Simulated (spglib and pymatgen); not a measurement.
# EuSi2Ni in Cmcm

Space group Cmcm (No. 63); a = 4.1683 Å, b = 16.5122 Å, c = 4.0143 Å, α = β = γ = 90.00°

| atom | site | symmetry | x | y | z |
|---|---|---|---|---|---|
| Eu | 4c | m2m | 0.0000 | 0.3926 | 0.2500 |
| Si | 4c | m2m | 0.0000 | 0.0415 | 0.2500 |
| Si | 4c | m2m | 0.0000 | 0.2501 | 0.7500 |
| Ni | 4c | m2m | 0.0000 | 0.1808 | 0.2500 |

The cell is strained by +3 % along [110]; perpendicular directions and fractional coordinates are kept.

Q: Give the symmetry of the changed crystal and its independent sites.

A: Monoclinic, point group 2/m (order 4, from 8), Pearson symbol mP8. (No energy is implied.) Sites in one of the equivalent settings:

Space group P2₁/m (No. 11); a = 4.1759 Å, b = 4.0143 Å, c = 8.7137 Å, α = 90.00°, β = 103.06°, γ = 90.00°

```json
[
 {"atom": "Eu", "site": "2e", "symmetry": "m", "x": "0.6074", "y": "0.2500", "z": "0.2147"},
 {"atom": "Si", "site": "2e", "symmetry": "m", "x": "0.0415", "y": "0.7500", "z": "0.0829"},
 {"atom": "Si", "site": "2e", "symmetry": "m", "x": "0.2501", "y": "0.2500", "z": "0.5002"},
 {"atom": "Ni", "site": "2e", "symmetry": "m", "x": "0.1808", "y": "0.7500", "z": "0.3617"}
]
```

Structure: Materials Project mp-1025553, relaxed with DFT. By spglib and pymatgen, symprec 0.01 Å.
